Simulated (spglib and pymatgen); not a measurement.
```cif
data_Pt3Tm
_chemical_formula_sum 'Tm1 Pt3'
_space_group_name_H-M_alt 'Pm-3m'
_space_group_IT_number 221
_space_group_name_Hall '-P 4 2 3'
_cell_length_a 4.06375
_cell_length_b 4.06375
_cell_length_c 4.06375
_cell_angle_alpha 90.000
_cell_angle_beta 90.000
_cell_angle_gamma 90.000
loop_
_atom_site_label
_atom_site_type_symbol
_atom_site_symmetry_multiplicity
_atom_site_Wyckoff_symbol
_atom_site_fract_x
_atom_site_fract_y
_atom_site_fract_z
_atom_site_occupancy
Tm1 Tm 1 a 0.00000 0.00000 0.00000 1
Pt1 Pt 3 c 0.00000 0.50000 0.50000 1
```

Question: Describe the stacking of atomic layers parallel to (001) and the surface mesh of an ideal cut.

Answer: Surface mesh 4.064 Å × 4.064 Å, angle 90.0°, area 16.51 Å². The stacking repeats (up to a lateral shift) every 4.064 Å. Layers (atoms within 0.1 Å grouped), per mesh:

```json
[
 {"layer": "1", "height (Å)": "0.00", "atoms": "Pt2", "gap to next (Å)": "2.03"},
 {"layer": "2", "height (Å)": "2.03", "atoms": "Pt Tm", "gap to next (Å)": "2.03"}
]
```

Coordinates from mp-2351 of the Materials Project (computed, not measured). By spglib and pymatgen, symprec 0.01 Å.
